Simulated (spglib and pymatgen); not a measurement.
Simulated powder pattern, Cu Kα1, λ = 1.54056 Å (kinematic, ideal powder, no thermal factors, no anomalous dispersion; the 14 strongest lines at most, above 1 %, up to 2θ = 90°):

```csv
2θ (°),I/Imax (%)
20.90,88
24.01,17
27.13,28
28.94,100
30.86,48
31.61,29
32.14,30
34.90,14
42.55,16
44.76,34
45.15,36
52.01,16
55.34,15
64.53,14
```

To which candidate does the pattern belong?
(A) EuMgH4, Cmc2₁ (No. 36), a = 3.8597 Å, b = 13.1348 Å, c = 5.5659 Å, α = β = γ = 90.00°
(B) Eu(MgBi)2, P-3m1 (No. 164), a = b = 4.8133 Å, c = 7.8588 Å, α = β = 90.00°, γ = 120.00°
(C) Sr2MgH6, P-3m1 (No. 164), a = b = 5.4754 Å, c = 4.1885 Å, α = β = 90.00°, γ = 120.00°
(D) K2MgH4, I4/mmm (No. 139), a = b = 4.0089 Å, c = 13.5529 Å, α = β = γ = 90.00°

A, EuMgH4, Cmc2₁ (No. 36), a = 3.8597 Å, b = 13.1348 Å, c = 5.5659 Å, α = β = γ = 90.00°

Other candidates: Eu(MgBi)2, DFT-relaxed, Materials Project mp-1006146; K2MgH4, DFT-relaxed, Materials Project mp-23956; Sr2MgH6, DFT-relaxed, Materials Project mp-644225.

Structure: Materials Project mp-643756, relaxed with DFT. (spglib and pymatgen; tolerance 0.01 Å.)
